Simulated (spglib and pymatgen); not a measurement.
Space group I4/mmm (No. 139); a = b = 8.606 Å, c = 4.965 Å, α = β = γ = 90.00°

```
atom  site  symmetry       x       y       z
----  ----  --------  ------  ------  ------
Sc      2a     4/mmm  0.0000  0.0000  0.0000
Al      8i      m2m.  0.0000  0.3376  0.0000
Al      8j      m2m.  0.0000  0.2183  0.5000
Fe      8f     ..2/m  0.2500  0.2500  0.2500
```

Q: List the spots of the zero-order Laue zone for the beam along [112].

A: one of each Friedel pair, out to 0.84 1/Å (kinematic intensities, thin crystal, no double diffraction; above 0.5 % of the strongest):

| hkl | g (1/Å) | d (Å) | I (%) |
|---|---|---|---|
| 2 -2 0 | 0.329 | 3.043 | 8.5 |
| 3 -3 0 | 0.493 | 2.028 | 11 |
| 2 2 -2 | 0.520 | 1.923 | 100 |
| 3 1 -2 | 0.545 | 1.834 | 2.6 |
| 1 3 -2 | 0.545 | 1.834 | 2.6 |
| 4 0 -2 | 0.615 | 1.626 | 1.1 |
| 0 4 -2 | 0.615 | 1.626 | 1.1 |
| 4 -4 0 | 0.657 | 1.521 | 43 |
| 5 -1 -2 | 0.716 | 1.396 | 1.5 |
| 1 -5 2 | 0.716 | 1.396 | 1.5 |
| 5 -5 0 | 0.822 | 1.217 | 3.3 |
| 6 -2 -2 | 0.838 | 1.193 | 14 |
| 2 -6 2 | 0.838 | 1.193 | 14 |

Structure: Materials Project mp-3701, relaxed with DFT. (spglib and pymatgen; tolerance 0.01 Å.)
